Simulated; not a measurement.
A set of related cells and their density of states at the Fermi level.

Cell A: W (bcc, Im-3m), 1 atom in the cell; spin state with PBE: run without spin, k-point mesh 26×26×26 on the run's own vectors.
```cif
data_W
_chemical_formula_sum 'W1'
_space_group_name_H-M_alt 'P 1'
_space_group_IT_number 1
_cell_length_a 2.75728
_cell_length_b 2.75728
_cell_length_c 2.75728
_cell_angle_alpha 109.471
_cell_angle_beta 109.471
_cell_angle_gamma 109.471
loop_
_space_group_symop_operation_xyz
  'x, y, z'
loop_
_atom_site_label
_atom_site_type_symbol
_atom_site_fract_x
_atom_site_fract_y
_atom_site_fract_z
_atom_site_occupancy
W1 W 0.00000 0.00000 0.00000 1
```

Cell B: W (Pm-3n), 8 atoms in the cell, the relaxed perfect crystal repeated, atoms not moved again; this is a structure built by hand that this text hasn't matched to a measured one; spin state with PBE: run without spin, k-point mesh 9×9×9 on the run's own vectors.

All numbers come from an electronic-structure code, plane waves with PAW, its PAW set soft_1, cutoff 500 eV. The structures are at rest with PBE; other levels are single points on them. Neutral cells; Fermi-Dirac smearing of at most 0.10 eV in the solids, energies taken to zero width. The lattices are those relaxed with PBE, so at other levels the solids can be strained. No structure search was made; lower ones may exist. The runs are scalar-relativistic, without spin-orbit coupling. A dispersion term ran beside these levels; it doesn't touch the electrons. Both spins, broadened by a Gaussian of 0.2 eV on the run's mesh.

Question: What does r2SCAN give for the density of states at the Fermi level of each cell (states/eV per atom)?

Answer: 
```csv
cell,r2SCAN
A,0.41
B,0.35
```

With r2SCAN the value of A exceeds that of B by 0.06 states/eV per atom.
